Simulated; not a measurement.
Subject: the formation energy of the neutral 2 V_N in NbN (rock salt, Fm-3m). Reaction: 32 NbN (rock salt) → cell A + N2 (gas).

Cell A: a supercell of 64 sites of NbN (rock salt, Fm-3m) with two empty N sites amid 6 Nb; the closest two of these centres are 7.7 Å apart; partly filled levels (a metallic host or states in the gap) with PBE; spin state with PBE: run without spin, k-point mesh 3×3×3.
```
CELL_PARAMETERS angstrom
      8.84318     0.00000     0.00000
      0.00000     8.84318     0.00000
      0.00000     0.00000     8.84318
ATOMIC_POSITIONS crystal
  Nb 0.23452 0.00000 0.00000
  Nb 0.25000 0.25000 0.25000
  Nb 0.00000 0.00000 0.23452
  Nb 0.00000 0.23452 0.00000
  N  0.00000 0.24931 0.24931
  N  0.24931 0.00000 0.24931
  N  0.24931 0.24931 0.00000
  Nb 0.25000 0.00000 0.50000
  Nb 0.25000 0.25000 0.75000
  Nb 0.00000 0.00000 0.76548
  Nb 0.00000 0.25000 0.50000
  N  0.00000 0.00000 0.50000
  N  0.00000 0.24931 0.75069
  N  0.24931 0.00000 0.75069
  N  0.25069 0.25069 0.50000
  Nb 0.25000 0.50000 0.00000
  Nb 0.25000 0.75000 0.25000
  Nb 0.00000 0.50000 0.25000
  Nb 0.00000 0.76548 0.00000
  N  0.00000 0.50000 0.00000
  N  0.00000 0.75069 0.24931
  N  0.25069 0.50000 0.25069
  N  0.24931 0.75069 0.00000
  Nb 0.26548 0.50000 0.50000
  Nb 0.25000 0.75000 0.75000
  Nb 0.00000 0.50000 0.75000
  Nb 0.00000 0.75000 0.50000
  N  0.00000 0.50000 0.50000
  N  0.00000 0.75069 0.75069
  N  0.25069 0.50000 0.74931
  N  0.25069 0.74931 0.50000
  Nb 0.76548 0.00000 0.00000
  Nb 0.75000 0.25000 0.25000
  Nb 0.50000 0.00000 0.25000
  Nb 0.50000 0.25000 0.00000
  N  0.50000 0.00000 0.00000
  N  0.50000 0.25069 0.25069
  N  0.75069 0.00000 0.24931
  N  0.75069 0.24931 0.00000
  Nb 0.75000 0.00000 0.50000
  Nb 0.75000 0.25000 0.75000
  Nb 0.50000 0.00000 0.75000
  Nb 0.50000 0.26548 0.50000
  N  0.50000 0.00000 0.50000
  N  0.50000 0.25069 0.74931
  N  0.75069 0.00000 0.75069
  N  0.74931 0.25069 0.50000
  Nb 0.75000 0.50000 0.00000
  Nb 0.75000 0.75000 0.25000
  Nb 0.50000 0.50000 0.26548
  Nb 0.50000 0.75000 0.00000
  N  0.50000 0.50000 0.00000
  N  0.50000 0.74931 0.25069
  N  0.74931 0.50000 0.25069
  N  0.75069 0.75069 0.00000
  Nb 0.73452 0.50000 0.50000
  Nb 0.75000 0.75000 0.75000
  Nb 0.50000 0.50000 0.73452
  Nb 0.50000 0.73452 0.50000
  N  0.50000 0.74931 0.74931
  N  0.74931 0.50000 0.74931
  N  0.74931 0.74931 0.50000
```

Reference: NbN (rock salt, Fm-3m), 64 atoms in the cell, a perfect crystal on lattice vectors that match the other cells'; metallic (partly filled levels) with PBE; spin state with PBE: run without spin, k-point mesh 3×3×3 on the run's own vectors.

Reference: an isolated N2 molecule (singlet) in a box of 11 × 11 × 13 Å.

Plane-wave PAW calculations with the program, its default PAW set, cutoff 420 eV. The structures are at rest with PBE, within the held lattices. Neutral cells; Fermi-Dirac smearing of at most 0.05 eV in the solids, energies taken to zero width. Larger cells are relaxed from a start prepared with the learned potential CHGNet, on a coarser mesh till forces fall under 0.03 eV/Å, which some starts already meet. A dispersion term (D3(BJ), or D4 for r2SCAN) was computed beside these levels and is taken off wherever the name lacks it. Static lattices, no vibrational contributions. No structure search was made; lower ones may exist. No Hubbard U is applied. Values are for these cell sizes. Mesh and cell size may move defect energies by 0.1 eV or more. The value holds for the reservoirs listed; other chemical potentials shift it. Cell A has symmetry Im-3m and got no random move, so less symmetric positions, which may lie lower, weren't tried.

What is the computed value (PBE)?

0.93 eV, for 32 NbN (rock salt) → cell A + N2 (gas).
